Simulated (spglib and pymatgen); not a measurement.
Space group Fm-3m (No. 225); a = b = c = 11.079 Å, α = β = γ = 90.00°

```json
[
 {"atom": "Rb", "site": "8c", "symmetry": "-43m", "x": "0.2500", "y": "0.2500", "z": "0.2500"},
 {"atom": "Rb", "site": "4b", "symmetry": "m-3m", "x": "0.5000", "y": "0.5000", "z": "0.5000"},
 {"atom": "Sc", "site": "4a", "symmetry": "m-3m", "x": "0.0000", "y": "0.0000", "z": "0.0000"},
 {"atom": "Cl", "site": "24e", "symmetry": "4m.m", "x": "0.0000", "y": "0.0000", "z": "0.2241"}
]
```

**Question.** Which reflections appear in the electron diffraction pattern down [101]?

**Answer.** one of each Friedel pair, out to 0.51 1/Å (kinematic intensities, thin crystal, no double diffraction; above 0.5 % of the strongest):

```json
[
 {"hkl": "1 1 -1", "g (1/Å)": "0.156", "d (Å)": "6.396", "I (%)": "0.7"},
 {"hkl": "1 -1 -1", "g (1/Å)": "0.156", "d (Å)": "6.396", "I (%)": "0.7"},
 {"hkl": "020", "g (1/Å)": "0.181", "d (Å)": "5.539", "I (%)": "4.7"},
 {"hkl": "2 0 -2", "g (1/Å)": "0.255", "d (Å)": "3.917", "I (%)": "22"},
 {"hkl": "2 2 -2", "g (1/Å)": "0.313", "d (Å)": "3.198", "I (%)": "33"},
 {"hkl": "2 -2 -2", "g (1/Å)": "0.313", "d (Å)": "3.198", "I (%)": "33"},
 {"hkl": "040", "g (1/Å)": "0.361", "d (Å)": "2.770", "I (%)": "100"},
 {"hkl": "3 1 -3", "g (1/Å)": "0.393", "d (Å)": "2.542", "I (%)": "2.5"},
 {"hkl": "3 -1 -3", "g (1/Å)": "0.393", "d (Å)": "2.542", "I (%)": "2.5"},
 {"hkl": "2 4 -2", "g (1/Å)": "0.442", "d (Å)": "2.261", "I (%)": "7.0"},
 {"hkl": "2 -4 -2", "g (1/Å)": "0.442", "d (Å)": "2.261", "I (%)": "7.0"},
 {"hkl": "3 3 -3", "g (1/Å)": "0.469", "d (Å)": "2.132", "I (%)": "5.1"},
 {"hkl": "3 -3 -3", "g (1/Å)": "0.469", "d (Å)": "2.132", "I (%)": "5.1"},
 {"hkl": "1 5 -1", "g (1/Å)": "0.469", "d (Å)": "2.132", "I (%)": "1.4"},
 {"hkl": "1 -5 -1", "g (1/Å)": "0.469", "d (Å)": "2.132", "I (%)": "1.4"},
 {"hkl": "4 0 -4", "g (1/Å)": "0.511", "d (Å)": "1.958", "I (%)": "50"}
]
```

Structure: Materials Project mp-1110692, relaxed with DFT. Analysis: spglib and pymatgen, 0.01 Å.
